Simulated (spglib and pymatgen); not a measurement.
```
CELL_PARAMETERS angstrom
      6.66838     0.00000     0.00000
      0.00000     3.97335     0.00000
      0.00000     0.00000     8.12040
ATOMIC_POSITIONS crystal
  Mg 0.96383 0.75000 0.32838
  Mg 0.03617 0.25000 0.67162
  Mg 0.53617 0.25000 0.82838
  Mg 0.46383 0.75000 0.17162
  Al 0.85918 0.75000 0.92966
  Al 0.14082 0.25000 0.07034
  Al 0.64082 0.25000 0.42966
  Al 0.35918 0.75000 0.57034
  Si 0.73910 0.75000 0.62138
  Si 0.26090 0.25000 0.37862
  Si 0.76090 0.25000 0.12138
  Si 0.23910 0.75000 0.87862
```

Task: Write the same structure as an XYZ file.

Result: 
```xyz
12
Lattice="6.6684 0.0000 0.0000 0.0000 3.9733 0.0000 0.0000 0.0000 8.1204" Properties=species:S:1:pos:R:3 pbc="T T T"
Mg     6.4272     2.9800     2.6666
Mg     0.2412     0.9933     5.4538
Mg     3.5754     0.9933     6.7268
Mg     3.0930     2.9800     1.3936
Al     5.7293     2.9800     7.5492
Al     0.9390     0.9933     0.5712
Al     4.2732     0.9933     3.4890
Al     2.3951     2.9800     4.6314
Si     4.9286     2.9800     5.0459
Si     1.7398     0.9933     3.0745
Si     5.0740     0.9933     0.9857
Si     1.5944     2.9800     7.1347
```

Structure: Materials Project mp-4499, relaxed with DFT. By spglib and pymatgen, symprec 0.01 Å.
